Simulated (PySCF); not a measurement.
Gas-phase reaction: C2F6 → F2 + 2 CF2

Method: PySCF energies plus ideal-gas RRHO corrections (1 bar). † marks an energy on the PBE0/def2-TZVP geometry and frequencies; other levels use their own. MP2 freezes the core. All species are closed-shell singlets. MP2 isn't extrapolated to the basis-set limit; its ΔH°(298 K) is 1038.1 kJ in def2-SVP and 1007.7 kJ in def2-TZVPP. The harmonic model lacks anharmonicity and excited electronic states, which grow with temperature; levels with a mode under 35 cm⁻¹ are left out. Internal rotation in C2F6 is treated as a harmonic vibration of one conformer, which makes the entropy rough.

| level | ΔE electronic, kJ | ΔH°(298 K), kJ | ΔS°(298 K), J/K | ΔG°(600 K), kJ |
|---|---|---|---|---|
| HF/def2-TZVP† | 988 | 963 | 352 | 752 |
| MP2/def2-TZVPP† | 1033 | 1008 | 352 | 797 |
| PBE/def2-SVP | 1022 | 998 | 348 | 790 |
| PBE/def2-TZVP† | 957 | 932 | 352 | 722 |
| PBE0/def2-QZVP† | 1013 | 988 | 352 | 778 |
| PBE0/def2-SVP† | 1075 | 1050 | 352 | 840 |
| PBE0/def2-TZVP | 1015 | 990 | 352 | 779 |
| LDA/def2-TZVP† | 1108 | 1083 | 352 | 872 |
| ωB97M-V/def2-TZVP† | 980 | 955 | 352 | 745 |
| ωB97X-V/def2-TZVP† | 995 | 970 | 352 | 760 |
ΔH° is lowest at PBE/def2-TZVP† and highest at LDA/def2-TZVP†. No reference value is set beside these.
